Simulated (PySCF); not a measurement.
Gas-phase reaction: AlI3 + 2 AlO → 3 AlI + 2 O

Energies from PySCF (xtb for GFN2), thermal terms from the rigid-rotor harmonic-oscillator model, ideal gas at 1 bar. The comparison is the NASA 1993 polynomial table, which mixes measured and estimated data. † marks an energy on the PBE0/def2-TZVP geometry and frequencies; other levels use their own. Open shells (unrestricted): AlO (multiplicity 2), O (multiplicity 3, electronic degeneracy 9); the rest are closed-shell singlets. GFN2 has no spin-polarisation term. Spin-orbit splitting is ignored; it lowers the true energy and changes the entropy of O. B3LYP is the form with VWN-RPA correlation. I: scalar-relativistic def2 core potential, no spin-orbit coupling. The harmonic model lacks anharmonicity and excited electronic states, which grow with temperature; levels with a mode under 35 cm⁻¹ are left out. Soft modes under 120 cm⁻¹ make the harmonic entropy rough for AlI3. The table's entry may be an old estimate for AlI3, AlO, AlI (not checked at source).

ΔH° and ΔS° at 298 K: table 762 kJ, 255 J/K; B3LYP/def2-TZVP† 748 kJ, 256 J/K; BLYP/def2-TZVP† 810 kJ, 256 J/K; GFN2-xTB 1885 kJ, 254 J/K; PBE/def2-SVP 829 kJ, 255 J/K.

With the heat capacities included, give log10 K at 500, 1000, 1400, 1600, 2000 K for each.


```tsv
T (K)	table	B3LYP/def2-TZVP†	BLYP/def2-TZVP†	GFN2-xTB	PBE/def2-SVP
500	-66.2	-64.7	-71.2	-183.6	-73.3
1000	-26.3	-25.5	-28.8	-85.0	-29.9
1400	-14.9	-14.4	-16.7	-56.9	-17.5
1600	-11.3	-10.9	-12.9	-48.1	-13.6
2000	-6.4	-6.0	-7.6	-35.8	-8.2
```
Ten kJ in ΔG° is worth 1.04 decades in K at 500 K and 0.26 at 2000 K. Holding ΔH° and ΔS° at their 298 K values would give -6.6 (table), -6.1 (B3LYP/def2-TZVP†), -7.8 (BLYP/def2-TZVP†) at 2000 K.
